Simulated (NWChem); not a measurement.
# CH5BOS; SMILES CSBO

```xyz
9

B     -0.6622     1.0228     0.0000
H     -1.7450     1.5654     0.0000
O      0.5044     1.7132     0.0000
H      0.3721     2.6661     0.0000
S     -0.6558    -0.7701     0.0000
C      1.1191    -1.1611     0.0000
H      1.6081    -0.7541    -0.8946
H      1.2112    -2.2547     0.0000
H      1.6081    -0.7541     0.8946
```
Atoms are numbered in this order, from 1.

Computed with NWChem. Pople sets run with spherical d functions. The geometry was optimised at PBE0/def2-SVP. Vertical excitations in the gas phase; the lowest state need not have the same character in each row.

For level B3LYP/6-31+G*, full TDDFT:

- lowest excitation, singlet (eV): 5.55
- lowest state with f > 0.02, singlet (eV): 6.18
- lowest triplet (eV): 5.00
- orbital gap (eV): 6.42

Problem. What are these values for level LDA (Slater exchange, VWN5)/6-31+G*, full TDDFT?

Solution. 
- lowest excitation, singlet (eV): 5.20
- lowest state with f > 0.02, singlet (eV): 5.86
- lowest triplet (eV): 4.70
- orbital gap (eV): 5.02
